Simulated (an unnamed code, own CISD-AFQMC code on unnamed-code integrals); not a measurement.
HO, SMILES `[OH+]` (lower triplet) (charge 1, multiplicity 3). The linear singlet lies higher and needs more than one determinant, so no gap is given.

Cartesian coordinates (Å):
SMILES: [OH+]
```xyz
2

O      0.5203     0.0000     0.0000
H     -0.5203     0.0000     0.0000
```
Charge +1, spin multiplicity 3.

Frozen-core energies in cc-pVDZ from the unnamed code at a geometry from B3LYP-D3(BJ)/def2-TZVP; the HF reference has <S^2> = 2.01 and the T1 diagnostic is 0.009.

```csv
level,energy (Ha),difference from CCSDTQ (mHa)
HF,-74.98297,127.86
MP2,-75.09061,20.22
CCSD,-75.10920,1.63
CCSD(T),-75.11053,0.30
CCSDT,-75.11074,0.08
CCSDT(Q),-75.11082,0.01
"phaseless AFQMC, CISD trial (own CISD-AFQMC code on the unnamed code integrals; ±0.06 mHa)",-75.11078,0.05
CCSDTQ,-75.11083,0.00
```
